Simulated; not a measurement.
Consider the energy of the free Co(0001) sheet (cell A) over Co (hcp, P6₃/mmc). Reaction: 2 Co (hcp) → cell A. The sign is products less reactants. The value is per atom of the right-hand side.

Cell A: a sheet of composition Co2 laid out as a (0001) plane of Co (hcp, P6₃/mmc), 2 atoms, hexagonal cell of 2.49 Å (5.4 Å²), symmetry P-3m1, 1.9 Å thick under 16 Å of vacuum, in-plane vectors held at the crystal's; planes from bottom to top: Co × 2; all atoms within 0.5 Å of the crystal's sites, so no reconstruction; a model cell; spin state with PBE: parallel moments, net moment 3.4 μB a cell, k-point mesh 21×21×1.
```
CELL_PARAMETERS angstrom
      2.49334     0.00000     0.00000
      1.24667     2.15929     0.00000
      0.00000     0.00000    18.01266
ATOMIC_POSITIONS crystal
  Co 0.66667 0.66667 0.44682
  Co 0.00000 0.00000 0.55318
```

Reference: Co (hcp, P6₃/mmc), 2 atoms in the cell; spin state with PBE: parallel moments, net moment 3.2 μB a cell, k-point mesh 30×30×16 on the run's own vectors. Conventional cell: a = b = 2.493 Å, c = 4.037 Å, α = β = 90.00°, γ = 120.00°.

Computed with an electronic-structure code (plane waves, PAW), the program's default PAW set, cutoff 420 eV, 500 eV for r2SCAN. The structures are at rest with PBE, within the held lattices; other levels are single points on them. Neutral cells; Fermi-Dirac smearing of at most 0.10 eV in the solids, energies taken to zero width. The lattices are those relaxed with PBE or held as stated, so at other levels the solids can be strained, which adds to the spread. A dispersion term (D3(BJ), or D4 for r2SCAN) was computed beside these levels and is taken off wherever the name lacks it. Nuclei at rest; no vibrational terms. No search over spin orders was made beyond those shown. The state moves with the level: Co (hcp) has a net moment of 3.5 μB with r2SCAN and 3.2 μB with PBE. Cell A has symmetry P-3m1 and got no random move, so less symmetric positions, which may lie lower, weren't tried.

### Question
Estimate the value that PBE returns for this input.

### Answer
705 meV/atom, for 2 Co (hcp) → cell A.

### Question
How does the value move with the functional?

### Answer
```json
[
 {"Method": "r2SCAN", "value (meV/atom)": "745", "less PBE": "40"}
]
```

The levels span 40 meV/atom, from PBE (705) to r2SCAN (745).

The program is a first-principles code.
